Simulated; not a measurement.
Relaxation of [butadiene]+ (intended: bonds 3 C–C, 6 C–H; every atom displaced at random, sigma 0.10 A). Method: PBE-D3(BJ)/def2-TZVP, unrestricted.

Input for the program:
```yaml
crystal:
  periodic: [false, false, false]
  atoms:
    - { symbol: C, position_ang: [1.5615, 0.007, -0.6852] }
    - { symbol: C, position_ang: [0.7425, -0.0236, 0.0546] }
    - { symbol: C, position_ang: [-0.7144, 0.3704, -0.1747] }
    - { symbol: C, position_ang: [-1.6605, -0.2236, 0.6735] }
    - { symbol: H, position_ang: [1.4779, 0.6089, -1.5548] }
    - { symbol: H, position_ang: [2.5663, -0.0775, -0.508] }
    - { symbol: H, position_ang: [1.0069, -0.735, 0.8495] }
    - { symbol: H, position_ang: [-0.7721, 0.8551, -0.897] }
    - { symbol: H, position_ang: [-2.6264, 0.0366, 0.616] }
    - { symbol: H, position_ang: [-1.5816, -0.8182, 1.6261] }
basis:
  gaussian: { orbitals: def2-TZVP }
hamiltonian:
  xc: pbe
  dispersion: d3bj
total_charge: 1
magnetization:
  spin_polarized: true
  initial_magnetization: 1
relax:
  f_tol: 0.004
  max_steps: 150
  escape_saddle: false
```

Output:

```
[...]
integrals: 0.06 GiB planned
984 factors; their error is unknown
mean field: 0.66 GiB planned
mean field evaluation 1: about -4205.0782 eV, gradient 6.7e1 eV
mean field evaluation 2: about -4140.6151 eV, gradient 1.1e2 eV
mean field evaluation 4: about -4222.2373 eV, gradient 2.4e1 eV
mean field evaluation 8: about -4225.9163 eV, gradient 3.7e-1 eV
mean field evaluation 16: about -4225.8734 eV, gradient 4.7e-3 eV
mean field evaluation 32: about -4225.4923 eV, gradient 3.1e0 eV
mean field -4225.87339351 eV, -155.2979828117 hartree, gradient 1.8e-5 eV, S^2 0.754222; 3 other end points of the search recorded, 0 dependent functions left out
the calculation of the forces begins
reference -4225.87343118 eV, -155.2979841958 hartree; 15, 14 occupied and 145, 146 virtual orbitals, 984 factors
relax step   1: F+E_penalty+E_count = -4226.05045178 eV  Δ(F+E_penalty+E_count) = +0.000e0 eV  max|allowed force component| = 2.153e1 eV/Å  Δτ_max = 0.0000 Å  (64 SCF iters, accepted)
these checks for a lower state are left out or cut short: starts, cluster_reference, orbital_swaps, neighbouring_geometries, increment
integrals: 0.06 GiB planned
984 factors; their error is unknown
mean field: 0.65 GiB planned
mean field -4231.13537729 eV, -155.4913571487 hartree, gradient 8.9e-5 eV, S^2 0.758440; 0 other end points of the search recorded, 0 dependent functions left out
the calculation of the forces begins
reference -4231.13541554 eV, -155.4913585545 hartree; 15, 14 occupied and 145, 146 virtual orbitals, 984 factors
relax step   2: F+E_penalty+E_count = -4231.30814232 eV  Δ(F+E_penalty+E_count) = -5.258e0 eV  max|allowed force component| = 3.524e0 eV/Å  Δτ_max = 0.1958 Å  (40 SCF iters, accepted)
these checks for a lower state are left out or cut short: starts, cluster_reference, orbital_swaps, neighbouring_geometries, increment
integrals: 0.06 GiB planned
984 factors; their error is unknown
mean field: 0.65 GiB planned
mean field -4231.55631067 eV, -155.5068261653 hartree, gradient 2.4e-5 eV, S^2 0.759679; 0 other end points of the search recorded, 0 dependent functions left out
the calculation of the forces begins
reference -4231.55634872 eV, -155.5068275636 hartree; 15, 14 occupied and 145, 146 virtual orbitals, 984 factors
relax step   3: F+E_penalty+E_count = -4231.73086853 eV  Δ(F+E_penalty+E_count) = -4.227e-1 eV  max|allowed force component| = 8.334e-1 eV/Å  Δτ_max = 0.2000 Å  (39 SCF iters, accepted)
these checks for a lower state are left out or cut short: starts, cluster_reference, orbital_swaps, neighbouring_geometries, increment
integrals: 0.06 GiB planned
984 factors; their error is unknown
mean field: 0.65 GiB planned
mean field -4231.58346378 eV, -155.5078240235 hartree, gradient 8.0e-6 eV, S^2 0.760186; 0 other end points of the search recorded, 0 dependent functions left out
the calculation of the forces begins
reference -4231.58350179 eV, -155.5078254205 hartree; 15, 14 occupied and 145, 146 virtual orbitals, 984 factors
relax step   4: F+E_penalty+E_count = -4231.75756356 eV  Δ(F+E_penalty+E_count) = -2.670e-2 eV  max|allowed force component| = 4.569e-1 eV/Å  Δτ_max = 0.0653 Å  (36 SCF iters, accepted)
these checks for a lower state are left out or cut short: starts, cluster_reference, orbital_swaps, neighbouring_geometries, increment
integrals: 0.06 GiB planned
984 factors; their error is unknown
mean field: 0.65 GiB planned
mean field -4231.59573853 eV, -155.5082751125 hartree, gradient 2.1e-5 eV, S^2 0.760188; 0 other end points of the search recorded, 0 dependent functions left out
the calculation of the forces begins
reference -4231.59577659 eV, -155.5082765110 hartree; 15, 14 occupied and 145, 146 virtual orbitals, 984 factors
relax step   5: F+E_penalty+E_count = -4231.76921948 eV  Δ(F+E_penalty+E_count) = -1.166e-2 eV  max|allowed force component| = 1.831e-1 eV/Å  Δτ_max = 0.0380 Å  (34 SCF iters, accepted)
these checks for a lower state are left out or cut short: starts, cluster_reference, orbital_swaps, neighbouring_geometries, increment
integrals: 0.06 GiB planned
984 factors; their error is unknown
mean field: 0.65 GiB planned
mean field evaluation 64: about -4231.6453 eV, gradient 7.2e-1 eV
mean field -4231.59887231 eV, -155.5083902766 hartree, gradient 1.5e-5 eV, S^2 0.760121; 0 other end points of the search recorded, 0 dependent functions left out
the calculation of the forces begins
reference -4231.59891037 eV, -155.5083916754 hartree; 15, 14 occupied and 145, 146 virtual orbitals, 984 factors
relax step   6: F+E_penalty+E_count = -4231.77253742 eV  Δ(F+E_penalty+E_count) = -3.318e-3 eV  max|allowed force component| = 1.516e-2 eV/Å  Δτ_max = 0.0133 Å  (34 SCF iters, accepted)
these checks for a lower state are left out or cut short: starts, cluster_reference, orbital_swaps, neighbouring_geometries, increment
integrals: 0.06 GiB planned
984 factors; their error is unknown
mean field: 0.65 GiB planned
mean field -4231.59889004 eV, -155.5083909282 hartree, gradient 1.2e-5 eV, S^2 0.760120; 0 other end points of the search recorded, 0 dependent functions left out
the calculation of the forces begins
reference -4231.59892810 eV, -155.5083923269 hartree; 15, 14 occupied and 145, 146 virtual orbitals, 984 factors
relax step   7: F+E_penalty+E_count = -4231.77255523 eV  Δ(F+E_penalty+E_count) = -1.781e-5 eV  max|allowed force component| = 8.229e-4 eV/Å  Δτ_max = 0.0010 Å  (34 SCF iters, accepted)
integrals: 0.06 GiB planned
984 factors; their error is unknown
mean field: 0.65 GiB planned
mean field evaluation 96: about -4231.5989 eV, gradient 8.5e-3 eV
mean field -4231.59889004 eV, -155.5083909282 hartree, gradient 1.2e-5 eV, S^2 0.760120; 1 other end points of the search recorded, 0 dependent functions left out
the calculation of the forces begins
reference -4231.59892810 eV, -155.5083923269 hartree; 15, 14 occupied and 145, 146 virtual orbitals, 984 factors
Total energy: -4231.77259329 eV, -155.5147744048 hartree
Atom 0 at     1.693644     0.170954    -0.747684 Å, force     0.000151    -0.000272     0.000581 eV/Å
Atom 1 at     0.667698    -0.195864     0.114443 Å, force    -0.000823    -0.000215     0.000542 eV/Å
Atom 2 at    -0.667473     0.196618    -0.113874 Å, force     0.000411     0.000296    -0.000208 eV/Å
Atom 3 at    -1.693715    -0.171166     0.747506 Å, force     0.000546     0.000313    -0.000418 eV/Å
Atom 4 at     1.494580     0.779269    -1.633825 Å, force     0.000020     0.000033    -0.000496 eV/Å
Atom 5 at     2.724289    -0.138210    -0.563452 Å, force     0.000372     0.000556    -0.000096 eV/Å
Atom 6 at     0.897412    -0.805117     0.993948 Å, force     0.000013    -0.000447    -0.000041 eV/Å
Atom 7 at    -0.897050     0.806108    -0.993240 Å, force    -0.000354    -0.000072    -0.000606 eV/Å
Atom 8 at    -2.724591     0.136612     0.562263 Å, force    -0.000265     0.000260     0.000469 eV/Å
Atom 9 at    -1.494693    -0.779103     1.633914 Å, force    -0.000072    -0.000453     0.000273 eV/Å
Dipole moment:    -0.000036    -0.000134    -0.000087 e Å
```

Vibrations at the relaxed geometry, end of the output:

```
Atom 2 at    -0.667473     0.196618    -0.113874 Å, force     0.000401     0.000265    -0.000216 eV/Å
Atom 3 at    -1.693715    -0.171166     0.747506 Å, force     0.000675     0.000350    -0.000441 eV/Å
Atom 4 at     1.494580     0.779269    -1.633825 Å, force     0.000087     0.000076    -0.000527 eV/Å
Atom 5 at     2.724289    -0.138210    -0.563452 Å, force     0.000369     0.000558    -0.000108 eV/Å
Atom 6 at     0.897412    -0.805118     0.993948 Å, force    -0.000003    -0.000427    -0.000042 eV/Å
Atom 7 at    -0.897050     0.806108    -0.993240 Å, force    -0.000339    -0.000089    -0.000609 eV/Å
Atom 8 at    -2.724591     0.136612     0.562263 Å, force    -0.000266     0.000259     0.000480 eV/Å
Atom 9 at    -1.494693    -0.779103     1.633914 Å, force    -0.000139    -0.000496     0.000302 eV/Å
Dipole moment:    -0.000036    -0.000134    -0.000087 e Å
Vibrations: 177.25 283.45 403.71 466.33 502.31 881.75 912.04 975.76 982.30 1013.82 1020.68 1248.48 1250.42 1258.02 1323.73 1449.91 1476.00 1592.92 3077.24 3079.06 3096.58 3107.63 3185.25 3185.32 cm⁻¹, zero-point energy 2.228614 eV
```

Outcome: the intended bonds are there; minimum. <S²> = 0.76. Bonds are judged by distance (1.2 times the sum of covalent radii, 1.32 for bridging hydrogen, 1.5 where pieces are held stiffly; atoms across a flat four-ring of two O, N, S or halogen bridges, and doubly bridged s-block atoms, are not joined).
